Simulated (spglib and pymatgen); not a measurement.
## SnBr₂ in P6₃/m

Space group P6₃/m (No. 176); a = b = 12.7477 Å, c = 4.3382 Å, α = β = 90.00°, γ = 120.00°

```
atom  site  symmetry       x       y       z
----  ----  --------  ------  ------  ------
Sn      6h       m..  0.3150  0.4104  0.2500
Br      6h       m..  0.2437  0.0040  0.2500
Br      6h       m..  0.6140  0.1336  0.2500
```

Describe the stacking of atomic layers parallel to (001) and the surface mesh of an ideal cut.

Surface mesh 12.748 Å × 12.748 Å, angle 120.0°, area 140.73 Å². The stacking repeats (up to a lateral shift) every 4.338 Å. Layers (atoms within 0.1 Å grouped), per mesh:

```
layer  height (Å)    atoms  gap to next (Å)
-----  ----------  -------  ---------------
1            0.00  Br6 Sn3             2.17
2            2.17  Br6 Sn3             2.17
```

Structure: Materials Project mp-1105170, relaxed with DFT. By spglib and pymatgen, symprec 0.01 Å.
